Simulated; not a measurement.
# Bands, cutoff and cost in G0W0 for SbAs (honeycomb monolayer)

Wanted: a G0W0 gap for SbAs (honeycomb monolayer) that is converged in bands and cutoff, or an estimate of the limit.

Method: G0W0 on PBE, plane waves, PAW; PAW set soft_1.

## Step 1: The starting structure

The cell holds 2 atoms: 1 As and 1 Sb. Cell: a = 3.831 Å, b = 3.831 Å, c = 26.200 Å, α = 90.0°, β = 90.0°, γ = 120.0°. Vacuum lies along c.

The structure was relaxed with PBE-D3(BJ). The runs that relaxed it are not among those shown. Spin-orbit coupling is left out unless a step names it. The Coulomb interaction is cut off across the vacuum.

## Step 2: 198 empty bands, screening to 41 eV

Now the one-shot GW correction: screening in the RPA, then the self-energy of the levels asked for. This step takes PAW set soft_1 files.

Input file input.yaml:

```yaml
crystal:
  lattice:
    - [3.8313664449, 0.0, 0.0]
    - [-1.9156832225, 3.3180606725, 0.0]
    - [0.0, 0.0, 26.2]
  atoms:
    - { symbol: As, position: [0.3333333333, 0.6666666667, 0.5289092242] }
    - { symbol: Sb, position: [0.6666666667, 0.3333333333, 0.4710907758] }
  periodic: [true, true, false]
kpoints:
  mp_grid: { grid: [6, 6, 1] }
hamiltonian:
  xc: pbe
  pseudopotentials: { kind: paw, paw: { folder: soft_1 } }
scf:
  occupations: { method: fixed }
gw:
  n_empty_bands: 198
  ecut_chi: 41
  qp_bands: [v2, c2]
  qp_kpoints: band_edges
  screening: { model: contour_deformation }
```

On the command line:

```console
dft run input.yaml --threads 4 --pin off --max-ram 17510MiB --backend cpu --events-out ev --progress --plain --runs-dir out
```

Numbers of over 12 decimals in the logs are rounded to 6 here.

What it wrote:

```text
Engine: dft, aarch64-unknown-linux-gnu
Pseudopotentials: kind: paw
Pseudopotential: As, paw, valence charge 15, recommended cutoff 420 eV (normal), soft_1/As.paw
Pseudopotential: Sb, paw, valence charge 15, recommended cutoff 420 eV (normal), soft_1/Sb.paw
Functional definition: PBE
  parameter kappa = 0.804
  parameter beta = 0.066725
  exchange = pbe_x(kappa = kappa, mu = beta*pi^2/3)
  correlation = pbe_c(beta = beta)
Crystal: 2 atoms, lattice volume = 333.073 Å³
Basis set: ecut = 420 eV, 6519 PW (Γ)
Bands: 19, of which v1, the nominal top of the filled ones, is band 15 counted from 1 (14 counted from 0)
Symmetry: 6 space group operations
Space group: P3m1 (ITA 156), of the structure as read, at distance tolerance 6.9e-5 Å
k-points: 7 of 36 (time reversal used)
Non-local potential: As, projectors of the file, l = 0: 2, l = 1: 2, l = 2: 3, l = 3: 1
Non-local potential: Sb, projectors of the file, l = 0: 2, l = 1: 2, l = 2: 2, l = 3: 1
PAW form: soft (Blöchl's): semilocal exchange-correlation on the pseudo side does not see the compensation charge
PAW one-centre angular grid: As, 590 points (default); XC on 64 Gauss nodes
PAW one-centre angular grid: Sb, 590 points (default); XC on 64 Gauss nodes
Initial density: superposition of atomic densities (neutral atoms: chi_scale 0, normalization atom)
Initial wavefunctions: pseudopotential atomic-orbital guess
Functional: x = pbe(κ = 0.804, μ = 0.219515), c = pbe(β = 0.066725)
iter 1 solved again at ethr=2.58e-3 eV; its pass at ethr=3.10e-3 eV (dr2=7.74e-1 eV) is discarded
SCF iter   1: F=—  HF=-11340.718899 eV  |F-HF|=—  |Δ(HF+E_count)|=         —  Δρ=1.05e-2  dr2=7.76e-1  ethr=2.58e-3  ⟨swp⟩=1.6  Hψ=864  notcnv=0  defer=9
preconditioner: auto → none  [insulator: Δε(μ)=1.636 eV  Ē_g=8.840 eV  n_scr=14 (ndim 8)  ℏωp=6.4 eV  f_vac=0.772  ε∞_Penn≈1.5]
SCF iter   2: F=—  HF=-11341.150903 eV  |F-HF|=—  |Δ(HF+E_count)|=   4.32e-1  Δρ=1.17e-2  dr2=5.00e0  ethr=2.58e-3  ⟨swp⟩=4.7  Hψ=440  notcnv=0  defer=10  recentre
SCF iter   3: F=—  HF=-11340.648708 eV  |F-HF|=—  |Δ(HF+E_count)|=   5.02e-1  Δρ=7.25e-3  dr2=3.63e-1  ethr=2.58e-3  ⟨swp⟩=4.3  Hψ=288  notcnv=0  defer=12
SCF iter   4: F=—  HF=-11340.610725 eV  |F-HF|=—  |Δ(HF+E_count)|=   3.80e-2  Δρ=4.25e-3  dr2=5.10e-2  ethr=1.21e-3  ⟨swp⟩=2.4  Hψ=212  notcnv=0  defer=13
SCF iter   5: F=—  HF=-11340.607117 eV  |F-HF|=—  |Δ(HF+E_count)|=   3.61e-3  Δρ=7.11e-4  dr2=5.65e-3  ethr=1.70e-4  ⟨swp⟩=3.3  Hψ=209  notcnv=0  defer=13
SCF iter   6: F=—  HF=-11340.606506 eV  |F-HF|=—  |Δ(HF+E_count)|=   6.11e-4  Δρ=3.47e-4  dr2=1.50e-4  ethr=1.88e-5  ⟨swp⟩=3.3  Hψ=210  notcnv=0  defer=13
SCF iter   7: F=—  HF=-11340.606527 eV  |F-HF|=—  |Δ(HF+E_count)|=   2.10e-5  Δρ=1.28e-4  dr2=6.12e-5  ethr=4.99e-7  ⟨swp⟩=3.7  Hψ=287  notcnv=0  defer=13
SCF iter   8: F=—  HF=-11340.606527 eV  |F-HF|=—  |Δ(HF+E_count)|=   6.11e-7  Δρ=1.50e-5  dr2=1.97e-6  ethr=2.04e-7  ⟨swp⟩=2.6  Hψ=164  notcnv=0  defer=13
SCF iter   9: F=—  HF=-11340.606527 eV  |F-HF|=—  |Δ(HF+E_count)|=   2.42e-7  Δρ=5.83e-6  dr2=1.17e-7  ethr=6.56e-9  ⟨swp⟩=3.6  Hψ=231  notcnv=0  defer=13
SCF iter  10: F=-11340.606527 eV  HF=-11340.606527 eV  |F-HF|=5.77e-9  |Δ(HF+E_count)|=   1.33e-8  Δρ=8.51e-7  dr2=7.42e-9  ethr=3.33e-10  ⟨swp⟩=13.0  Hψ=803  notcnv=0
SCF 1 converged in 10 iterations: F = -11340.606527 eV  dr2 = 7.42e-9
  greatest PAW one-centre occupation: 0.999 electrons in one spin orbital (limit 2), on the As atom at site 0 (counted from 0), in its partial waves of l = 2
NSCF: frozen V_eff on 7 k-points
G₀W₀ screening: q 1/7
[... further progress lines ...]
SCF converged after 10 iterations
Free energy (F): -11340.606527 eV
Harris-Foulkes:  -11340.606527 eV  (|F-HF|=5.77e-9)
Internal energy: -11340.606527 eV  (E = F + TS)
E sigma→0 (E₀):  -11340.606527 eV
Fermi energy:    -5.057844 eV
--- Per-component energies (eV) ---
  E_band       = -835.023664
  E_kinetic    = 258.527169
  E_local      = -39003.326109  (includes V_loc(G=0)·N_el)
  E_nonlocal   = -3.345288
  E_hartree    = 19272.575359
  E_xc         = -168.159976
  E_vxc        = -162.889026  (∫ρ·V_xc dr)
  E_paw        = -6556.930333  (= ΣΔE_a)
  E_vpaw       = -469.144727  (= ΣTr[D̂ρ^β])
  E_aug_tail   = 0.000133  (compensation charges beyond the density's cutoff)
  E_ewald      = 14860.052518
  E_smearing   = -0.000000  (= −TS)
  E_closure    = 0.000000  (closes the sum)
  Σ components = -11340.606527   (vs F -11340.606527, Δ=0.00e0)
--- Band table (eV; the first three rows and the last of 7) ---
  k-point 0: bands = [... 11 lower, -11.8507, -5.7224, -5.0578, -5.0578, -3.2518, -1.7285, -1.7285, -0.6149]
  k-point 1: bands = [... 11 lower, -11.8320, -7.0312, -5.6435, -5.5938, -2.9604, -1.4015 (-1.4015°), -1.2285, -0.1784]
  k-point 2: bands = [... 11 lower, -12.3681, -8.4075, -6.4392, -5.8851, -3.6288, -1.5959, -0.9472, 0.6606]
  k-point 6: bands = [... 11 lower, -13.5408, -9.0105, -7.1590, -6.7951, -3.4075, -1.3628, -0.6556, 2.2658]
  ° read free of the cell's end (the report's vacuum.weakly_bound_levels)
--- G₀W₀: contour deformation, 6 samples at zero and on the imaginary axis and 2 off it, 36 q-points, 198 empty bands' worth ---
  eigenvalues of the whole cell's RPA ε∞ on this k-mesh (on a slab, of 1 + 4πα/V) = 1.1533, 4.1412, 4.1412; static W/v taken at q = 0 is 0.467398
  gw.qp_kpoints: band_edges: 6 of 7 stored k-points solved, in 1 pass; an edge of the gap read off the rows below is read off those points alone
    valence top: of the k-points left out ik 5 came nearest to being solved in a further pass, in band 15 (counted from 1, as in the quasiparticle table): it holds the edge there only if its correction is more favourable than any solved in that band by at least 1.203 eV; those differ by 0.281 eV
    conduction bottom: of the k-points left out ik 5 came nearest to being solved in a further pass, in band 16 (counted from 1, as in the quasiparticle table): it holds the edge there only if its correction is more favourable than any solved in that band by at least 0.783 eV; those differ by 0.250 eV
    ik  band        ε_KS         Σx   Σc(E_QP)       V_xc       Z   E_QP_lin       E_QP  E_QP is
     0    14     -5.0578   -15.6640     1.1030   -14.4369  0.7276    -5.1823    -5.1819  root
     0    15     -5.0578   -15.6640     1.1030   -14.4369  0.7276    -5.1823    -5.1819  root
     0    16     -3.2518    -9.1342    -3.1157   -12.9780  0.7445    -2.5032    -2.5237  root
     0    17     -1.7285    -9.2681    -3.5426   -13.5580  0.7028    -0.9552    -0.9811  root
     1    14     -5.6435   -15.4731     1.2805   -14.0145  0.7219    -5.8226    -5.8216  root
     1    15     -5.5938   -13.5110     1.4409   -11.6647  0.7117    -6.0058    -5.9992  root
     1    16     -2.9604    -8.6892    -3.0947   -12.4339  0.7321    -2.2929    -2.3104  root
     1    17     -1.4015    -8.0124    -3.3597   -12.0351  0.7210    -0.7234    -0.7385  root
     2    14     -6.4392   -15.4785     1.6240   -13.6115  0.7104    -6.6845    -6.6823  root
     2    15     -5.8851   -14.5362     1.4656   -12.7569  0.7085    -6.2028    -6.1988  root
     2    16     -3.6288    -7.9176    -2.8023   -11.2237  0.7377    -3.1163    -3.1251  root
     2    17     -1.5959    -7.0128    -3.5330   -11.0718  0.7126    -1.0593    -1.0700  root
     3    14     -6.7480   -15.5098     1.7658   -13.4807  0.7054    -7.0145    -7.0112  root
     3    15     -6.6038   -14.3191     1.7157   -12.2395  0.6940    -6.9753    -6.9676  root
     3    16     -3.3089    -8.2133    -3.0213   -11.7764  0.7328    -2.7561    -2.7671  root
     3    17     -2.2305    -7.0959    -3.1595   -10.7490  0.7243    -1.7263    -1.7369  root
     4    14     -7.0795   -14.9536     1.7207   -12.9502  0.6999    -7.3660    -7.3622  root
     4    15     -5.5704   -14.3099     1.4191   -12.5603  0.7128    -5.9051    -5.9010  root
     4    16     -2.6141    -8.1484    -3.0184   -11.7468  0.7260    -2.0202    -2.0340  root
     4    17     -1.8808    -8.3948    -3.4613   -12.5248  0.7101    -1.1913    -1.2121  root
     6    14     -7.1590   -15.0947     2.0863   -12.7071  0.6717    -7.4664    -7.4603  root
     6    15     -6.7951   -14.8755     1.8582   -12.6624  0.6933    -7.1552    -7.1499  root
     6    16     -3.4075    -7.3283    -2.9023   -10.7092  0.7314    -2.9206    -2.9288  root
     6    17     -1.3628    -7.3279    -3.6118   -11.5041  0.6916    -0.7936    -0.7984  root
```

It took 48 s on 4 threads of Arm Neoverse V1, shared host; peak memory 1.8 GiB.

Numbers from this step:

| Property | Result |
| --- | --- |
| bands summed | 213 |
| plane waves in the screening matrix | 171 |
| q-points in the mesh | 36 |
| G0W0 gap on the mesh | 2.057 eV |
| k of the valence top | 0, 0, 0 |
| k of the conduction bottom | 0, 0.3333, 0 |
| starting gap on the mesh | 1.429 eV |
| Z at the valence top | 0.7276 |
| Z at the conduction bottom | 0.7377 |
| least direct G0W0 gap on the computed points | 2.658 eV |

The gap on the mesh goes from 1.43 eV to 2.06 eV, a correction of +0.63 eV. Between the two edge states, bare exchange in place of the xc potential would open the gap by 4.53 eV, and correlation takes back 3.91 eV.

## Step 3: 491 empty bands, screening to 75 eV

Another rung: the empty bands reach about as high as the screening cutoff, so the two stay in balance.

Edit input.yaml of step 2 so:

```diff
@@ -16,5 +16,6 @@
   occupations: { method: fixed }
+  convergence: { dr2_threshold: 1.0e-10 }
 gw:
-  n_empty_bands: 198
-  ecut_chi: 41
+  n_empty_bands: 491
+  ecut_chi: 75.0
   qp_bands: [v2, c2]
```

What it wrote:

```text
[...]
Crystal: 2 atoms, lattice volume = 333.073 Å³
Basis set: ecut = 420 eV, 6519 PW (Γ)
Bands: 19, of which v1, the nominal top of the filled ones, is band 15 counted from 1 (14 counted from 0)
[... 1 set-up line left out ...]
[...]
k-points: 7 of 36 (time reversal used)
[...]
SCF iter  12: F=-11340.606527 eV  HF=-11340.606527 eV  |F-HF|=2.18e-11  |Δ(HF+E_count)|=  1.53e-10  Δρ=5.10e-8  dr2=1.10e-11  ethr=1.00e-12  ⟨swp⟩=13.0  Hψ=844  notcnv=0
SCF 1 converged in 12 iterations: F = -11340.606527 eV  dr2 = 1.10e-11
[...]
NSCF: frozen V_eff on 7 k-points
G₀W₀ screening: q 1/7
[... further progress lines ...]
SCF converged after 12 iterations
Free energy (F): -11340.606527 eV
[...]
Internal energy: -11340.606527 eV  (E = F + TS)
E sigma→0 (E₀):  -11340.606527 eV
Fermi energy:    -5.057924 eV
[...]
--- Band table (eV; the first three rows and the last of 7) ---
  k-point 0: bands = [... 11 lower, -11.8507, -5.7224, -5.0579, -5.0579, -3.2519, -1.7286, -1.7286, -0.6150]
  k-point 1: bands = [... 11 lower, -11.8321, -7.0313, -5.6436, -5.5938, -2.9604, -1.4016 (-1.4015°), -1.2286, -0.1785]
  k-point 2: bands = [... 11 lower, -12.3682, -8.4076, -6.4393, -5.8852, -3.6289, -1.5960, -0.9473, 0.6606]
  k-point 6: bands = [... 11 lower, -13.5409, -9.0105, -7.1591, -6.7952, -3.4075, -1.3629, -0.6556, 2.2658]
  ° read free of the cell's end (the report's vacuum.weakly_bound_levels)
[...]
bands read: the sum over 506 bands ends inside a degenerate multiplet in 1 slot, whose members it reads at an even weight; the widest, k=0: bands 506 to 507 (counted from 1) at 1/2 each
[...]
0    14     -5.0579   -15.6640     0.7529   -14.4369  0.7238    -5.5393    -5.5320  root
     0    15     -5.0579   -15.6640     0.7529   -14.4369  0.7238    -5.5393    -5.5320  root
     0    16     -3.2519    -9.1342    -3.3513   -12.9780  0.7430    -2.7511    -2.7594  root
     0    17     -1.7286    -9.2681    -3.8071   -13.5580  0.7034    -1.2326    -1.2457  root
     1    14     -5.6436   -15.4731     0.9533   -14.0145  0.7188    -6.1580    -6.1488  root
     1    15     -5.5938   -13.5111     1.1976   -11.6647  0.7095    -6.2607    -6.2426  root
     1    16     -2.9604    -8.6892    -3.3189   -12.4339  0.7307    -2.5281    -2.5347  root
     1    17     -1.4016    -8.0124    -3.5915   -12.0351  0.7207    -0.9648    -0.9703  root
[...]
6    14     -7.1591   -15.0947     1.8473   -12.7071  0.6648    -7.7190    -7.6993  root
     6    15     -6.7952   -14.8755     1.5968   -12.6624  0.6933    -7.4325    -7.4115  root
     6    16     -3.4075    -7.3283    -3.0667   -10.7092  0.7306    -3.0900    -3.0933  root
     6    17     -1.3629    -7.3279    -3.8091   -11.5041  0.6941    -0.9931    -0.9958  root
```

Wall time 4.7 min (4 threads); peak memory 5 GiB; 18 min of CPU time.

This step gave:

| Item | Value |
| --- | --- |
| bands summed | 506 |
| plane waves in the screening matrix | 499 |
| q-points in the mesh | 36 |
| G0W0 gap on the mesh | 2.223 eV |
| k of the valence top | 0, 0, 0 |
| k of the conduction bottom | 0, 0.3333, 0 |
| starting gap on the mesh | 1.429 eV |
| Z at the valence top | 0.7238 |
| Z at the conduction bottom | 0.7367 |
| least direct G0W0 gap on the computed points | 2.773 eV |

Against the run with 6×6×1 mesh, 198 empty bands, screening to 41 eV, PAW set soft_1 files, the gap moves by +0.17 eV.

## Step 4: The runs together

Times are wall times on 4 threads of Arm Neoverse V1, shared host, good to a factor of about two.

```
 mesh           files            frequency  bands summed  cutoff (eV)  start (eV)  G0W0 (eV)     time  host memory (GiB)
6×6×1  PAW set soft_1  contour deformation           213           41       1.429      2.057     48 s                1.8
6×6×1  PAW set soft_1  contour deformation           506           75       1.429      2.223  4.7 min                5.0
```

The parts of the quasiparticle energy at the two band edges (eV; QP = start + Σx + Σc − Vxc):

```
      run               edge  start      Σx     Σc     Vxc     Z     QP
213 bands        valence top  -5.06  -15.66   1.10  -14.44  0.73  -5.18
213 bands  conduction bottom  -3.63   -7.92  -2.80  -11.22  0.74  -3.13
506 bands        valence top  -5.06  -15.66   0.75  -14.44  0.72  -5.53
506 bands  conduction bottom  -3.63   -7.92  -2.99  -11.22  0.74  -3.31
```

## Step 5: What came out

| Item | Value |
| --- | --- |
| 213 bands, 41 eV | 2.057 eV |
| 506 bands, 75 eV | 2.223 eV |
| estimated limit in bands and cutoff | 2.34 eV |
| mesh and start | 6×6×1, PBE |

A line in one over the bands through the two rungs gives 2.34 eV, +0.12 eV from the top rung; with two points alone it is an unchecked estimate. The rungs stand 0.29 eV (213 bands) and 0.12 eV (506 bands) from it. From 213 to 506 bands the gap moves by +0.17 eV while the time grows 5.9-fold. Σc changes by −0.35 eV at the valence top and −0.18 eV at the conduction bottom, so both edges matter. The mesh in the plane is coarse for a sheet; gap and any exciton binding can still move on denser ones. The many-body steps are scalar-relativistic: spin-orbit coupling is not in them.

[Paths, hosts, dates, memory and timing lines, banners, echoed tables and standing remarks are left out of the program output.]

[Logs are printed without paths, hosts, clocks, repeated set-up lines and the standing remarks that a program may print on its own settings, such as how far it seeks lower states.]

[Runs of the session that timed out or met a known fault of the program may be left out.]

[Cells called generated may have been cut or substituted from an entry of the Crystallography Open Database or the Materials Project.]

[Hosts, paths, dates, database ids (printed as entryN), source tags and the programs' standing remarks are cut or masked in the printed files.]
